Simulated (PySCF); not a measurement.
Gas-phase reaction: 3 AlCH3 + 3 CH4 + C3H6 (cyclic) = 3 Al(CH3)3

Method: PySCF energies plus ideal-gas RRHO corrections (1 bar). † marks an energy on the PBE0/def2-TZVP geometry and frequencies; other levels use their own. 6-31G* has spherical d functions here. All species are closed-shell singlets. AlCH3: computed as isolated molecules; such fragments, hydroxides, amides, oligomers or adducts are transient or little studied in the gas.

PBE0/def2-QZVP† gives ΔH°(298 K) = -555 kJ.

Question: What do HF/6-31G*, M06-2X/def2-TZVP†, r2SCAN/def2-TZVP† give?

Answer: HF/6-31G*: -436 kJ; M06-2X/def2-TZVP†: -546 kJ; r2SCAN/def2-TZVP†: -609 kJ. For scale, ΔH°(298 K) is -555 kJ at this level, -552 kJ at ωB97M-V/def2-TZVP†, and runs from -614 to -436 kJ over the 18 levels computed.
